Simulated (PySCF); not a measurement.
Gas-phase reaction: 2 AlCl2NH2 + Al2H6 = 2 NH3 + 4 Cl + 4 AlH

Computed with PySCF and rigid-rotor harmonic-oscillator thermochemistry at 1 bar. † marks an energy on the PBE0/def2-TZVP geometry and frequencies; other levels use their own. Open shells (unrestricted): Cl (multiplicity 2); the rest are closed-shell singlets. Spin-orbit splitting is ignored; it lowers the true energy and changes the entropy of Cl. AlCl2NH2, Al2H6: computed as isolated molecules; such fragments, hydroxides, amides, oligomers or adducts are transient or little studied in the gas.

M06-2X/def2-TZVP† gives ΔH°(298 K) = 2278 kJ.

Q: What do PBE0/def2-TZVP, HF/def2-TZVP†, PBE/def2-TZVP† give?

A: PBE0/def2-TZVP: 2265 kJ; HF/def2-TZVP†: 1903 kJ; PBE/def2-TZVP†: 2248 kJ. For scale, ΔH°(298 K) is 2278 kJ at this level, 2266 kJ at ωB97M-V/def2-TZVP†, and runs from 1838 to 2533 kJ over the 19 levels computed.
